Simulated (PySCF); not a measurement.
Precursor series Zr F-OH. Isolated molecules, 0 K electronic values unless said otherwise. One relaxed conformer stands for each flexible species; it need not be the lowest.

These are PBE-D3(BJ)/def2-TZVP // r2SCAN-D4/def2-SVP in PySCF 2.14.0 values and carry that method's errors. All candidates: neutral, multiplicity 1. 

| Item | Value |
|---|---|
| LUMO | -1.09 eV |
| HOMO–LUMO gap | 6.75 eV |
| HOMO | -7.84 eV |

Question: Name which member has these values.
A. [Zr(OH)4]
B. [Zr(F)(OH)3]
C. [Zr(F)2(OH)2]
D. [Zr(F)3(OH)]

Answer: C, [Zr(F)2(OH)2]. The others give [Zr(F)(OH)3]: -0.83 eV, 6.38 eV, -7.21 eV; [Zr(F)3(OH)]: -1.63 eV, 6.85 eV, -8.49 eV; [Zr(OH)4]: -0.63 eV, 6.15 eV, -6.78 eV
